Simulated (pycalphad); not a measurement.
Source of the numbers: pycalphad with the COST 507 light-alloy database (1999); pressure 1 atm. The database dates from 1999; later assessments differ in places, in temperatures and in the compounds included.

Molar enthalpy of Al-2.418Zn-10.18Sn (wt.%) in equilibrium (SER reference):

| T (K) | H (kJ/mol) | phases |
|---|---|---|
| 1100 | 34.63 | LIQUID |
| 1060 | 33.37 | LIQUID |
| 1020 | 32.10 | LIQUID |
| 980 | 30.83 | LIQUID |
| 940 | 29.57 | LIQUID |
| 920 | 28.94 | LIQUID |
| 900 | 22.73 | FCC_A1 + LIQUID |
| 860 | 17.41 | FCC_A1 + LIQUID |
| 820 | 15.23 | FCC_A1 + LIQUID |
| 780 | 13.84 | FCC_A1 + LIQUID |
| 740 | 12.54 | FCC_A1 + LIQUID |
| 700 | 11.30 | FCC_A1 + LIQUID |
| 660 | 10.10 | FCC_A1 + LIQUID |
| 620 | 8.93 | FCC_A1 + LIQUID |
| 580 | 7.78 | FCC_A1 + LIQUID |
| 540 | 6.66 | FCC_A1 + LIQUID |
| 500 | 5.56 | FCC_A1 + LIQUID |
| 480 | 4.83 | FCC_A1 + BCT_A5 |
| 460 | 4.29 | FCC_A1 + BCT_A5 |
| 420 | 3.24 | FCC_A1 + BCT_A5 |
| 380 | 2.20 | FCC_A1 + BCT_A5 |

Cooling from 920 K to 480 K, across the freezing range, releases 24.1 kJ/mol, or 811 J/g. The slope is 32 J/(mol K) in the liquid and 27 J/(mol K) just below the solidus, where it includes any heat of precipitation. Liquidus 914 K, solidus 495 K. Changes were sought between steps of 20 K, so a narrower field can be missed.

FCC_A1 is fcc; BCT_A5 is bct (Sn).
